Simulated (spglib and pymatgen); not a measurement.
**K3CrO4 in I-42m**

Space group I-42m (No. 121); a = 6.1442 Å, b = 6.1442 Å, c = 8.5087 Å, α = 90.00°, β = 90.00°, γ = 90.00°

```
atom  site  symmetry       x       y       z
----  ----  --------  ------  ------  ------
K       4d      -4..  0.0000  0.5000  0.2500
K       2b      -42m  0.0000  0.0000  0.5000
Cr      2a      -42m  0.0000  0.0000  0.0000
O       8i       ..m  0.3311  0.3311  0.3916
```

What layers does a cut along (001) meet, and what is the surface unit cell?

Surface mesh 6.144 Å × 6.144 Å, angle 90.0°, area 37.75 Å². The stacking repeats (up to a lateral shift) every 4.254 Å. Layers (atoms within 0.1 Å grouped), per mesh:

```csv
layer,height (Å),atoms,gap to next (Å)
1,0.00,K2,1.20
2,1.20,O2,0.92
3,2.13,Cr K,0.92
4,3.05,O2,1.20
```

Coordinates from mp-19414 of the Materials Project (computed, not measured). Worked out with spglib and pymatgen to 0.01 Å.
